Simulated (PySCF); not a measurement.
Gas-phase reaction: GeHCl3 + Ge2H6 ⇌ 3 GeHCl + 4 H

Energies from PySCF, thermal terms from the rigid-rotor harmonic-oscillator model, ideal gas at 1 bar. † marks an energy on the PBE0/def2-TZVP geometry and frequencies; other levels use their own. CCSD(T) freezes the core. 6-31G* has spherical d functions here. Open shells (unrestricted): H (multiplicity 2); the rest are closed-shell singlets. Ge: all electrons, no relativistic terms. GeHCl: computed as isolated molecules; such fragments, hydroxides, amides, oligomers or adducts are transient or little studied in the gas. CCSD(T) isn't extrapolated to the basis-set limit.

```
level                ΔH°(298 K), kJ
-------------------  --------------
CCSD(T)/def2-SVP†              1221
CCSD(T)/def2-TZVPP†      (withheld)
HF/6-31G*                       990
PBE/def2-TZVP†                 1169
r2SCAN/def2-TZVP†        (withheld)
LDA/def2-TZVP†                 1360
ωB97X-V/def2-TZVP†       (withheld)
```

Question: Some entries are withheld; supply them.

Answer: 
- CCSD(T)/def2-TZVPP†, ΔH°(298 K), kJ: 1269
- r2SCAN/def2-TZVP†, ΔH°(298 K), kJ: 1256
- ωB97X-V/def2-TZVP†, ΔH°(298 K), kJ: 1260
